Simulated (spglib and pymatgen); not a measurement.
# K$_{2}$BrCl in R-3m

```cif
data_Br3Cl3K6
_chemical_formula_sum 'K6 Br3 Cl3'
_space_group_name_H-M_alt 'R-3m :H'
_space_group_IT_number 166
_space_group_name_Hall '-R 3 2"'
_cell_length_a 4.56127
_cell_length_b 4.56127
_cell_length_c 22.39930
_cell_angle_alpha 90.000
_cell_angle_beta 90.000
_cell_angle_gamma 120.000
loop_
_atom_site_label
_atom_site_type_symbol
_atom_site_symmetry_multiplicity
_atom_site_Wyckoff_symbol
_atom_site_fract_x
_atom_site_fract_y
_atom_site_fract_z
_atom_site_occupancy
K1 K 6 c 0.00000 0.00000 0.25381 1
Br1 Br 3 b 0.00000 0.00000 0.50000 1
Cl1 Cl 3 a 0.00000 0.00000 0.00000 1
```

Question: Decompose the zone-centre vibrations into irreducible representations and say which are IR or Raman active.

Answer: Point group -3m, 4 atoms in the primitive cell, 12 modes. Γ = A1g + Eg + 3A2u + 3Eu. Acoustic: A2u + Eu. IR active: 2A2u + 2Eu. Raman active: A1g + Eg. Silent: none. (Labels as in phonopy's character tables, standard setting.)

Question: Can this crystal be polar, piezoelectric or chiral, and how many independent tensor components has it?

Answer: 
- Point group = -3m
- Centre of inversion = yes
- Chiral (Sohncke) group = no
- Spontaneous polarisation = forbidden
- Dielectric tensor = 2 independent; non-zero ε11, ε22, ε33
- Piezoelectric tensor = all zero
- Elastic tensor = 6 independent; non-zero C11, C12, C13, C14, C22, C23, C24, C33, C44, C55, C56, C66

(Cartesian frame: a along x, b in the xy plane; Voigt indices.)

Structure: Materials Project mp-1223648, relaxed with DFT. (spglib and pymatgen; tolerance 0.01 Å.)
